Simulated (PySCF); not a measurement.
Gas-phase reaction: 2 GaCl2 + 2 GaH2Cl → 4 GaH + 3 Cl2

Energies from PySCF (xtb for GFN2), thermal terms from the rigid-rotor harmonic-oscillator model, ideal gas at 1 bar. † marks an energy on the PBE0/def2-TZVP geometry and frequencies; other levels use their own. MP2 and CCSD(T) freeze the core. Open shells (unrestricted): GaCl2 (multiplicity 2); the rest are closed-shell singlets. GFN2 has no spin-polarisation term. Ga: all electrons, no relativistic terms. GaCl2, GaH2Cl, GaH: computed as isolated molecules; such fragments, hydroxides, amides, oligomers or adducts are transient or little studied in the gas. MP2 isn't extrapolated to the basis-set limit; its ΔH°(298 K) is 1502.7 kJ in def2-SVP and 1445.1 kJ in def2-TZVPP. CCSD(T) isn't extrapolated to the basis-set limit; its ΔH°(298 K) is 1380.9 kJ in def2-SVP and 1343.7 kJ in def2-TZVPP. The harmonic model lacks anharmonicity and excited electronic states, which grow with temperature; levels with a mode under 35 cm⁻¹ are left out. Soft modes under 120 cm⁻¹ make the harmonic entropy rough for GaCl2.

ΔH° and ΔS° at 298 K: CCSD(T)/def2-TZVPP† 1344 kJ, 333 J/K; GFN2-xTB 1167 kJ, 327 J/K; HF/def2-TZVP† 1409 kJ, 333 J/K; MP2/def2-SVP† 1503 kJ, 333 J/K; PBE/def2-SVP 1337 kJ, 334 J/K; PBE/def2-TZVP† 1258 kJ, 333 J/K.

With the heat capacities included, give log10 K (1 bar) at 500, 600, 800, 1400, 1600 K from CCSD(T)/def2-TZVPP†, GFN2-xTB, HF/def2-TZVP†, MP2/def2-SVP†, PBE/def2-SVP, PBE/def2-TZVP†.


```
T (K)  CCSD(T)/def2-TZVPP†  GFN2-xTB  HF/def2-TZVP†  MP2/def2-SVP†  PBE/def2-SVP  PBE/def2-TZVP†
-----  -------------------  --------  -------------  -------------  ------------  --------------
500                 -123.0    -104.7         -129.8         -139.6        -122.2          -114.0
600                  -99.6     -84.4         -105.3         -113.4         -98.9           -92.1
800                  -70.4     -59.0          -74.6          -80.7         -69.9           -64.8
1400                 -32.9     -26.5          -35.4          -38.9         -32.6           -29.7
1600                 -26.7     -21.1          -28.8          -31.9         -26.4           -23.9
```
